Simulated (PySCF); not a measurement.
Gas-phase reaction: SnH2 + H2 + C4H8 (isobutene) = Sn(CH3)4

Computed with PySCF (xtb for GFN2) and rigid-rotor harmonic-oscillator thermochemistry at 1 bar. † marks an energy on the PBE0/def2-TZVP geometry and frequencies; other levels use their own. All species are closed-shell singlets. B3LYP is the form with VWN-RPA correlation. Sn: scalar-relativistic def2 core potential, no spin-orbit coupling. SnH2: computed as isolated molecules; such fragments, hydroxides, amides, oligomers or adducts are transient or little studied in the gas. The harmonic model lacks anharmonicity and excited electronic states, which grow with temperature; levels with a mode under 35 cm⁻¹ are left out. Internal rotation in C4H8 (isobutene), Sn(CH3)4 is treated as a harmonic vibration of one conformer, which makes the entropy rough.

```tsv
level	ΔE electronic, kJ	ΔH°(298 K), kJ	ΔS°(298 K), J/K	ΔG°(2000 K), kJ
B3LYP/def2-TZVP†	-229	-192	-239	256
GFN2-xTB	26	71	-235	518
HF/def2-TZVP†	-224	-186	-239	262
M06-2X/def2-TZVP†	-285	-247	-239	201
PBE/def2-SVP	-238	-200	-235	239
PBE0/def2-SVP†	-258	-221	-239	227
PBE0/def2-TZVP	-276	-238	-239	210
r2SCAN/def2-TZVP†	-278	-240	-239	208
ωB97X-V/def2-TZVP†	-287	-249	-239	199
```
ΔH° is lowest at ωB97X-V/def2-TZVP† and highest at GFN2-xTB. No reference value is set beside these.
